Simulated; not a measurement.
An input for the program (SnO2 (Cassiterite)):

```yaml
crystal:
  lattice:
    - [4.738, 0.0, 0.0]
    - [0.0, 4.738, 0.0]
    - [0.0, 0.0, 3.1865]
  atoms:
    - { symbol: Sn, position: [0.0, 0.0, 0.0] }
    - { symbol: Sn, position: [0.5, 0.5, 0.5] }
    - { symbol: O, position: [0.3071, 0.3071, 0.0] }
    - { symbol: O, position: [0.1929, 0.8071, 0.5] }
    - { symbol: O, position: [0.6929, 0.6929, 0.0] }
    - { symbol: O, position: [0.8071, 0.1929, 0.5] }
kpoints:
  mp_grid: { grid: [8, 8, 10] }
hamiltonian:
  xc: pbe
  pseudopotentials: { kind: paw, paw: { folder: "./paw" } }
scf:
  occupations: { method: fixed }
gw:
  n_empty_bands: 49
  ecut_chi: 110
  qp_bands: [v1, c1]
  qp_kpoints: []
  bse:
    transition_bands: [v2, c2]
    qp_source: scissors
    spin: singlet
    broadening: 0.05
    e_max: 5
    de: 0.05
    n_excitons: 8
    scissors: 1.561
```

```sh
dft run input.yaml --threads 3 --pin off --max-ram 92160MiB --backend cuda --events-out ev --progress --plain --runs-dir out --devices 1 --max-vram 13GiB
```

Question: How long will it take on 1 × NVIDIA H100 80GB HBM3 (shared by 6 runs) with 3 threads of AMD EPYC 7R13 (Zen 3), shared host, and how much memory?

It took 81 s; on shared hardware allow 40 s to 2.7 min. Peak host memory was 2.1 GiB. The sizes that set the cost: 1411 plane waves a state, 90 irreducible k points, 75 bands summed, 181 plane waves in the screening, 2574 rows in the electron-hole matrix and 8 SCF cycles.

The kernel grows as the square of the matrix size, and full diagonalisation as its cube.

[Paths, hosts, dates, memory and timing lines, banners, echoed tables and standing remarks are left out of the program output.]

[Logs are printed without paths, hosts, clocks, repeated set-up lines and the standing remarks that a program may print on its own settings, such as how far it seeks lower states.]

[Runs of the session that timed out or met a known fault of the program may be left out.]

[Cells called generated may have been cut or substituted from an entry of the Crystallography Open Database or the Materials Project.]

[Hosts, paths, dates, database ids (printed as entryN), source tags and the programs' standing remarks are cut or masked in the printed files.]
